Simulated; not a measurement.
Input (B3LYP-D3(BJ)/def2-TZVP):

Input for the program:
```yaml
crystal:
  periodic: [false, false, false]
  atoms:
    - {symbol: C, position_ang: [2.67429371, 0.04581719, -0.15504946]}
    - {symbol: C, position_ang: [1.37037510, 0.71647390, -0.19657475]}
    - {symbol: C, position_ang: [0.18002711, -0.28249980, -0.01761172]}
    - {symbol: C, position_ang: [-1.15673277, 0.44968904, -0.19677155]}
    - {symbol: C, position_ang: [-2.33288552, -0.51818882, -0.13828027]}
    - {symbol: O, position_ang: [0.24722189, -0.94125894, 1.21918546]}
    - {symbol: H, position_ang: [3.16858832, -0.12961172, 0.78023358]}
    - {symbol: H, position_ang: [3.03219212, -0.47771509, -1.02024714]}
    - {symbol: H, position_ang: [1.22300112, 1.20970896, -1.16051953]}
    - {symbol: H, position_ang: [1.29197608, 1.46294836, 0.59961938]}
    - {symbol: H, position_ang: [0.26962731, -1.07795711, -0.76417972]}
    - {symbol: H, position_ang: [-1.25749374, 1.19854725, 0.59448591]}
    - {symbol: H, position_ang: [-1.15319457, 0.97149200, -1.15481530]}
    - {symbol: H, position_ang: [-2.30149384, -1.09063648, 0.78556494]}
    - {symbol: H, position_ang: [-3.27506507, 0.02270369, -0.18461645]}
    - {symbol: H, position_ang: [-2.29089557, -1.21515973, -0.97183707]}
    - {symbol: H, position_ang: [0.18756237, -0.28133705, 1.92073198]}
basis:
  gaussian:
    orbitals: def2-TZVP
hamiltonian:
  xc: b3lyp
  dispersion: d3bj
magnetization: {spin_polarized: true, initial_magnetization: 1}
relax: {f_tol: 0.002, max_steps: 150}
```

End of the output:

```
Atom 3 at    -1.167233     0.421964    -0.214326 Å, force    -0.000212    -0.000341    -0.000125 eV/Å
Atom 4 at    -2.368253    -0.506028    -0.067207 Å, force    -0.000034     0.000159     0.000014 eV/Å
Atom 5 at     0.267935    -0.899296     1.258987 Å, force     0.000033    -0.000329     0.000228 eV/Å
Atom 6 at     2.801664    -0.866417     0.491925 Å, force     0.000095    -0.000174     0.000108 eV/Å
Atom 7 at     3.557613     0.408934    -0.630401 Å, force    -0.000204    -0.000106     0.000125 eV/Å
Atom 8 at     1.250582     1.106949    -1.272291 Å, force    -0.000015     0.000052     0.000056 eV/Å
Atom 9 at     1.279005     1.488557     0.429452 Å, force    -0.000087     0.000025     0.000054 eV/Å
Atom 10 at     0.231377    -1.127542    -0.726476 Å, force    -0.000005     0.000055     0.000026 eV/Å
Atom 11 at    -1.231303     1.238794     0.515149 Å, force     0.000063    -0.000104    -0.000043 eV/Å
Atom 12 at    -1.177859     0.893724    -1.201563 Å, force    -0.000074    -0.000027    -0.000061 eV/Å
Atom 13 at    -2.365487    -0.993892     0.907537 Å, force     0.000011     0.000038    -0.000005 eV/Å
Atom 14 at    -3.305617     0.042381    -0.173843 Å, force    -0.000067    -0.000002    -0.000023 eV/Å
Atom 15 at    -2.350580    -1.289004    -0.828939 Å, force     0.000019    -0.000031     0.000011 eV/Å
Atom 16 at     0.242967    -0.202181     1.925834 Å, force     0.000127     0.000068    -0.000221 eV/Å
Dipole moment:    -0.079850     0.351098    -0.053939 e Å
```

It need not be the lowest isomer of its formula.
